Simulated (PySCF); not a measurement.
Mg(SeH)(OSiH3) (H₄MgOSeSi), SMILES [Mg]([O][SiH3])[SeH].

The structure is a stationary point at B3LYP-D3(BJ)/def2-SVP. The structure was generated by enumeration; whether it is a known compound was not checked. Other conformers were not sampled.

Two levels are set side by side: TDDFT-PBE/def2-SVPD (PySCF) and TDDFT-B3LYP/def2-SVPD (PySCF). Vertical, same geometry. The lowest singlet is HOMO→LUMO 100 % with PBE and HOMO→LUMO 100 % with the other functional; states are paired by order. Differences are taken from unrounded values.

```tsv
quantity	TDDFT-PBE
lowest singlet excitation (eV)	3.73
lowest triplet excitation (TDA) (eV)	3.49
first bright state (f over 0.05) (eV)	5.75
its oscillator strength	0.38
```

### Question
These are the TDDFT-PBE values. What does TDDFT-B3LYP give? (An estimate is asked for; the answer gives what the named calculation found.)

### Answer

```
quantity                               TDDFT-B3LYP  TDDFT-PBE minus TDDFT-B3LYP
-------------------------------------  -----------  ---------------------------
lowest singlet excitation (eV)                3.98                        -0.24
lowest triplet excitation (TDA) (eV)          3.72                        -0.23
first bright state (f over 0.05) (eV)         5.41                         0.34
its oscillator strength                       0.06                         0.32
```

Functionals without exact exchange tend to place singlet excitations lower, as here. Differences between two approximate levels are no errors against the true value.

Rough cost on one machine, each run with all the roots and properties that it gave: TDDFT-B3LYP against TDDFT-PBE about 4 times.
